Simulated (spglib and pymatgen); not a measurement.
## CsTaS3: a form to analyse

```
CELL_PARAMETERS angstrom
      7.42757     0.00000     0.00000
     -3.71378     6.43246     0.00000
      0.00000     0.00000     6.03642
ATOMIC_POSITIONS crystal
  Cs 0.33333 0.66667 0.74790
  Cs 0.66667 0.33333 0.24790
  Ta 0.00000 0.00000 0.04519
  Ta 0.00000 0.00000 0.54519
  S  0.15289 0.84711 0.24687
  S  0.30578 0.15289 0.74687
  S  0.15289 0.30578 0.24687
  S  0.84711 0.15289 0.74687
  S  0.69422 0.84711 0.24687
  S  0.84711 0.69422 0.74687
```

Give the reciprocal lattice vectors (with 2π) and the volume of the Brillouin zone.

rows in 1/Å:
```
0.8459  0.4884  0.0000
0.0000  0.9768  0.0000
0.0000  0.0000  1.0409
```

Zone volume 0.8601 Å⁻³.

Reduce the Γ-centred 5×5×6 Monkhorst–Pack mesh by symmetry and time reversal: how many points are left?

20 of 150.

Coordinates from mp-1225870 of the Materials Project (computed, not measured). Worked out with spglib and pymatgen to 0.01 Å.
